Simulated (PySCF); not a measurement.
Gas-phase reaction: 2 GaBr₃ + 2 GaCl₂ ⇌ 4 GaCl + 3 Br₂

Computed with PySCF and rigid-rotor harmonic-oscillator thermochemistry at 1 bar. † marks an energy on the PBE0/def2-TZVP geometry and frequencies; other levels use their own. MP2 freezes the core. 6-31G* has spherical d functions here. Open shells (unrestricted): GaCl₂ (multiplicity 2); the rest are closed-shell singlets. B3LYP is the form with VWN-RPA correlation. Br, Ga: all electrons, no relativistic terms. GaCl₂: computed as isolated molecules; such fragments, hydroxides, amides, oligomers or adducts are transient or little studied in the gas. MP2 isn't extrapolated to the basis-set limit; its ΔH°(298 K) is 950.2 kJ in def2-SVP and 903.6 kJ in def2-TZVPP. The harmonic model lacks anharmonicity and excited electronic states, which grow with temperature; levels with a mode under 35 cm⁻¹ are left out. Soft modes under 120 cm⁻¹ make the harmonic entropy rough for GaBr₃, GaCl₂.

ΔH° and ΔS° at 298 K: B3LYP/6-31G* 630 kJ, 367 J/K; BLYP/def2-TZVP† 567 kJ, 370 J/K; HF/def2-TZVP† 873 kJ, 370 J/K; MP2/def2-TZVPP† 904 kJ, 370 J/K; PBE0/def2-SVP† 808 kJ, 370 J/K; r2SCAN/def2-TZVP† 838 kJ, 370 J/K.

Problem. With the heat capacities included, give log10 K (1 bar) at 600, 1000, 1400, 1600, 2000 K from B3LYP/6-31G*, BLYP/def2-TZVP†, HF/def2-TZVP†, MP2/def2-TZVPP†, PBE0/def2-SVP†, r2SCAN/def2-TZVP†.

Solution. 
```csv
T (K),B3LYP/6-31G*,BLYP/def2-TZVP†,HF/def2-TZVP†,MP2/def2-TZVPP†,PBE0/def2-SVP†,r2SCAN/def2-TZVP†
600,-35.8,-30.2,-56.9,-59.5,-51.1,-53.8
1000,-14.2,-10.7,-26.8,-28.3,-23.3,-24.9
1400,-5.0,-2.5,-14.0,-15.1,-11.5,-12.7
1600,-2.2,0.0,-10.0,-11.0,-7.9,-8.9
2000,1.7,3.5,-4.5,-5.3,-2.8,-3.6
```
